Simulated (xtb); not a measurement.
xtb input (GFN2-xTB):

```bash
xtb mol.xyz --gfn 2 --sp --chrg 1 --uhf 0
```
mol.xyz:
```
2

Si    -0.00000000    -0.00000000    -0.63346213
F      0.00000000     0.00000000     0.98538554
```

Output:

```
           -------------------------------------------------
          |                Calculation Setup                |
           -------------------------------------------------

           -------------------------------------------------
          |                 G F N 2 - x T B                 |
           -------------------------------------------------

        Reference                      10.1021/acs.jctc.8b01176
      * Hamiltonian:
        H0-scaling (s, p, d)           1.850000    2.230000    2.230000
        zeta-weighting                 0.500000
      * Dispersion:
        s8                             2.700000
        a1                             0.520000
        a2                             5.000000
        s9                             5.000000
      * Repulsion:
        kExp                           1.500000    1.000000
        rExp                           1.000000
      * Coulomb:
        alpha                          2.000000
        third order                    shell-resolved
        anisotropic                    true
        a3                             3.000000
        a5                             4.000000
        cn-shift                       1.200000
        cn-exp                         4.000000
        max-rad                        5.000000

          ...................................................
          :                      SETUP                      :
          :.................................................:
          :  # basis functions                  14          :
          :  # atomic orbitals                  13          :
          :  # shells                            5          :
          :  # electrons                        10          :
          :  max. iterations                   250          :
          :  Hamiltonian                  GFN2-xTB          :
          :  restarted?                      false          :
          :  GBSA solvation                  false          :
          :  PC potential                    false          :
          :  electronic temp.          300.0000000     K    :
          :  accuracy                    1.0000000          :
          :  -> integral cutoff          0.2500000E+02      :
          :  -> integral neglect         0.1000000E-07      :
          :  -> SCF convergence          0.1000000E-05 Eh   :
          :  -> wf. convergence          0.1000000E-03 e    :
          :  Broyden damping             0.4000000          :
          :  net charge                          1          :
          :  unpaired electrons                  0          :
          ...................................................

 iter      E             dE          RMSdq      gap      omega  full diag
   1     -5.9243531 -0.592435E+01  0.199E+01    5.79       0.0  T
   2     -5.9793782 -0.550251E-01  0.170E+01    4.33       1.0  T
   3     -5.9888173 -0.943906E-02  0.808E+00    4.17       1.0  T
   4     -5.9891677 -0.350422E-03  0.321E+00    4.15       1.0  T
   5     -5.9890332  0.134460E-03  0.403E-01    4.31       1.0  T
   6     -5.9890474 -0.141818E-04  0.551E-01    4.20       1.0  T
   7     -5.9891792 -0.131840E-03  0.228E-01    4.29       1.0  T
   8     -5.9892520 -0.727812E-04  0.144E-02    4.26       4.9  T
   9     -5.9892524 -0.383277E-06  0.173E-03    4.26      40.9  T
  10     -5.9892524 -0.295231E-08  0.979E-04    4.26      72.3  T
  11     -5.9892524 -0.615386E-09  0.175E-04    4.26     404.8  T

   *** convergence criteria satisfied after 11 iterations ***

         #    Occupation            Energy/Eh            Energy/eV
      -------------------------------------------------------------
         1        2.0000           -1.1822289             -32.1701
         2        2.0000           -0.9512820             -25.8857
         3        2.0000           -0.8471200             -23.0513
         4        2.0000           -0.8471200             -23.0513
         5        2.0000           -0.8067618             -21.9531 (HOMO)
         6                         -0.6503420             -17.6967 (LUMO)
         7                         -0.6503420             -17.6967
         8                         -0.5280808             -14.3698
         9                         -0.3905571             -10.6276
        10                         -0.3905571             -10.6276
       ...                                ...                  ...
        13                          0.3643815               9.9153
      -------------------------------------------------------------
                  HL-Gap            0.1564198 Eh            4.2564 eV
             Fermi-level           -0.7285519 Eh          -19.8249 eV

 SCC (total)                   0 d,  0 h,  0 min,  0.002 sec
 SCC setup                      ...        0 min,  0.000 sec (  5.231%)
 Dispersion                     ...        0 min,  0.000 sec (  1.509%)
 classical contributions        ...        0 min,  0.000 sec (  0.844%)
 integral evaluation            ...        0 min,  0.000 sec ( 16.542%)
 iterations                     ...        0 min,  0.001 sec ( 55.719%)
 molecular gradient             ...        0 min,  0.000 sec ( 13.616%)
 printout                       ...        0 min,  0.000 sec (  6.027%)

         :::::::::::::::::::::::::::::::::::::::::::::::::::::
         ::                     SUMMARY                     ::
         :::::::::::::::::::::::::::::::::::::::::::::::::::::
         :: total energy              -5.978713827336 Eh    ::
         :: gradient norm              0.066668402930 Eh/a0 ::
         :: HOMO-LUMO gap              4.256399446861 eV    ::
         ::.................................................::
         :: SCC energy                -5.989252416791 Eh    ::
         :: -> isotropic ES            0.169197115079 Eh    ::
         :: -> anisotropic ES         -0.000547723627 Eh    ::
         :: -> anisotropic XC         -0.010329408132 Eh    ::
         :: -> dispersion             -0.000313025260 Eh    ::
         :: repulsion energy           0.010538589455 Eh    ::
         :: add. restraining           0.000000000000 Eh    ::
         :: total charge               1.000000000000 e     ::
         :::::::::::::::::::::::::::::::::::::::::::::::::::::

           -------------------------------------------------
          |                Property Printout                |
           -------------------------------------------------

    * Orbital Energies and Occupations

         #    Occupation            Energy/Eh            Energy/eV
      -------------------------------------------------------------
         1        2.0000           -1.1822289             -32.1701
         2        2.0000           -0.9512820             -25.8857
         3        2.0000           -0.8471200             -23.0513
         4        2.0000           -0.8471200             -23.0513
         5        2.0000           -0.8067618             -21.9531 (HOMO)
         6                         -0.6503420             -17.6967 (LUMO)
         7                         -0.6503420             -17.6967
         8                         -0.5280808             -14.3698
         9                         -0.3905571             -10.6276
        10                         -0.3905571             -10.6276
        11                         -0.3497409              -9.5169
        12                         -0.3497409              -9.5169
        13                          0.3643815               9.9153
      -------------------------------------------------------------
                  HL-Gap            0.1564198 Eh            4.2564 eV
             Fermi-level           -0.7285519 Eh          -19.8249 eV

     #   Z          covCN         q      C6AA      α(0)
Note: The following floating-point exceptions are signalling: IEEE_DENORMAL
normal termination of xtb
     1  14 Si       0.705     0.938   198.407    30.611
     2   9 F        0.705     0.062     8.865     3.516

 Mol. C6AA /au·bohr⁶  :        278.301044
 Mol. C8AA /au·bohr⁸  :      16827.983196
 Mol. α(0) /au        :         34.126846

Wiberg/Mayer (AO) data.
largest (>0.10) Wiberg bond orders for each atom

 ---------------------------------------------------------------------------
     #   Z sym  total        # sym  WBO       # sym  WBO       # sym  WBO
 ---------------------------------------------------------------------------
     1  14 Si   1.687 --     2 F    1.687
     2   9 F    1.687 --     1 Si   1.687
 ---------------------------------------------------------------------------

Topologies differ in total number of bonds
Writing topology from bond orders to xtbtopo.mol

molecular dipole:
                 x           y           z       tot (Debye)
 q only:        0.000       0.000      -1.008
   full:        0.000      -0.000      -0.977       2.484
molecular quadrupole (traceless):
                xx          xy          yy          xz          yz          zz
 q only:       -0.779       0.000      -0.779       0.000       0.000       1.559
  q+dip:       -0.591       0.000      -0.591      -0.000      -0.000       1.182
   full:        0.918      -0.000       0.918       0.000      -0.000      -1.836

           -------------------------------------------------
          | TOTAL ENERGY               -5.978713827336 Eh   |
          | GRADIENT NORM               0.066668402930 Eh/α |
          | HOMO-LUMO GAP               4.256399446861 eV   |
           -------------------------------------------------

------------------------------------------------------------------------
------------------------------------------------------------------------
 total:
 SCF:
```

This state (charge 1, singlet) is run at the relaxed geometry of the species with charge 0 and multiplicity 2.
